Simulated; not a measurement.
Input:

Input for the program:
```yaml
crystal:
  periodic: [false, false, false]
  atoms:
    - {symbol: Si, position_ang: [0.47670027, 0.09758039, 0.07895092]}
    - {symbol: Cl, position_ang: [-0.03080007, -1.30903185, -1.45979217]}
    - {symbol: Cl, position_ang: [-0.53934245, -0.68873122, 1.74192991]}
    - {symbol: Cl, position_ang: [-0.80774318, 1.71404676, -0.50507511]}
    - {symbol: N, position_ang: [2.02148733, 0.38438684, 0.42792680]}
    - {symbol: H, position_ang: [2.59984185, 0.76634378, -0.31086515]}
basis:
  gaussian:
    orbitals: cc-pVTZ
total_charge: -1
magnetization: {spin_polarized: false}
correlation: {method: ccsd_t, electrons: outside_noble_gas}
```

Question: Which total energy does the run end on?

Answer: -1723.75176 Eh (CCSD(T)/cc-pVTZ). The basis has 180 functions.

It need not be the lowest isomer of its formula. Whether it binds its extra electron was not tested at this geometry.
